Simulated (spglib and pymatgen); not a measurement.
**Tb₅P₁₂Ru₁₉ in P-62m**

Space group P-62m (No. 189); a = 12.5573 Å, b = 12.5573 Å, c = 3.9820 Å, α = 90.00°, β = 90.00°, γ = 120.00°

```tsv
atom	site	symmetry	x	y	z
Tb	3g	m2m	0.8154	0.8154	0.5000
Tb	2c	-6..	0.3333	0.6667	0.0000
P	3f	m2m	0.1845	0.1845	0.0000
P	6k	m..	0.3073	0.4775	0.5000
P	3f	m2m	0.0000	0.3727	0.0000
Ru	3f	m2m	0.0000	0.5544	0.0000
Ru	3g	m2m	0.2830	0.2830	0.5000
Ru	6j	m..	0.1926	0.3770	0.0000
Ru	6k	m..	0.1260	0.4911	0.5000
Ru	1a	-62m	0.0000	0.0000	0.0000
```

Describe the stacking of atomic layers parallel to (001) and the surface mesh of an ideal cut.

Surface mesh 12.557 Å × 12.557 Å, angle 120.0°, area 136.56 Å². The stacking repeats (up to a lateral shift) every 3.982 Å. Layers (atoms within 0.1 Å grouped), per mesh:

| layer | height (Å) | atoms | gap to next (Å) |
|---|---|---|---|
| 1 | 0.00 | P6 Ru9 Tb3 | 1.99 |
| 2 | 1.99 | P6 Ru10 Tb2 | 1.99 |

Structure: Materials Project mp-1198536, relaxed with DFT. (spglib and pymatgen; tolerance 0.01 Å.)
